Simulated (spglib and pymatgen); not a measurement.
DyEr$_{3}$: one structure

```yaml
crystal:
  lattice:
    - [7.19995, 0.00000, 0.00000]
    - [-3.59998, 6.23534, 0.00000]
    - [0.00000, 0.00000, 5.52987]
  atoms:
    - { symbol: Dy, position: [0.33333, 0.66667, 0.75000] }
    - { symbol: Dy, position: [0.66667, 0.33333, 0.25000] }
    - { symbol: Er, position: [0.16623, 0.33247, 0.25000] }
    - { symbol: Er, position: [0.83377, 0.66753, 0.75000] }
    - { symbol: Er, position: [0.83377, 0.16623, 0.75000] }
    - { symbol: Er, position: [0.16623, 0.83377, 0.25000] }
    - { symbol: Er, position: [0.66753, 0.83377, 0.25000] }
    - { symbol: Er, position: [0.33247, 0.16623, 0.75000] }
```

**Question.** Convert this structure to an XYZ file.

**Answer.** 
```xyz
8
Lattice="7.2000 0.0000 0.0000 -3.6000 6.2353 0.0000 0.0000 0.0000 5.5299" Properties=species:S:1:pos:R:3 pbc="T T T"
Dy     0.0000     4.1569     4.1474
Dy     3.6000     2.0784     1.3825
Er     0.0000     2.0731     1.3825
Er     3.6000     4.1623     4.1474
Er     5.4046     1.0365     4.1474
Er    -1.8047     5.1988     1.3825
Er     1.8047     5.1988     1.3825
Er     1.7953     1.0365     4.1474
```

Coordinates from mp-1183856 of the Materials Project (computed, not measured). Worked out with spglib and pymatgen to 0.01 Å.
